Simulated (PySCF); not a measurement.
Gas-phase reaction: TiCl4 + 4 NH3 ⇌ Ti(NH2)4 + 2 H2 + 4 Cl

Computed with PySCF and rigid-rotor harmonic-oscillator thermochemistry at 1 bar. † marks an energy on the PBE0/def2-TZVP geometry and frequencies; other levels use their own. MP2 and CCSD(T) freeze the core. 6-31G* has spherical d functions here. Open shells (unrestricted): Cl (multiplicity 2); the rest are closed-shell singlets. Spin-orbit splitting is ignored; it lowers the true energy and changes the entropy of Cl. B3LYP is the form with VWN-RPA correlation. Ti(NH2)4: computed as isolated molecules; such fragments, hydroxides, amides, oligomers or adducts are transient or little studied in the gas. MP2 isn't extrapolated to the basis-set limit. CCSD(T) isn't extrapolated to the basis-set limit. Warning, large T1 diagnostic: Ti(NH2)4, TiCl4 (CCSD(T)/def2-SVP†).

```json
[
 {"level": "B3LYP/6-31G*", "ΔH°(298 K), kJ": "?"},
 {"level": "B3LYP/def2-TZVP†", "ΔH°(298 K), kJ": "1116"},
 {"level": "CCSD(T)/def2-SVP†", "ΔH°(298 K), kJ": "?"},
 {"level": "HF/6-31G*", "ΔH°(298 K), kJ": "750"},
 {"level": "HF/def2-TZVP†", "ΔH°(298 K), kJ": "?"},
 {"level": "MP2/def2-SVP†", "ΔH°(298 K), kJ": "1119"},
 {"level": "PBE0/def2-SVP†", "ΔH°(298 K), kJ": "1141"},
 {"level": "PBE0/def2-TZVP", "ΔH°(298 K), kJ": "1169"},
 {"level": "r2SCAN/def2-TZVP†", "ΔH°(298 K), kJ": "?"}
]
```

**Question.** What belongs in the gaps?

**Answer.** 
- B3LYP/6-31G*, ΔH°(298 K), kJ: 1029
- CCSD(T)/def2-SVP†, ΔH°(298 K), kJ: 1061
- HF/def2-TZVP†, ΔH°(298 K), kJ: 858
- r2SCAN/def2-TZVP†, ΔH°(298 K), kJ: 1179
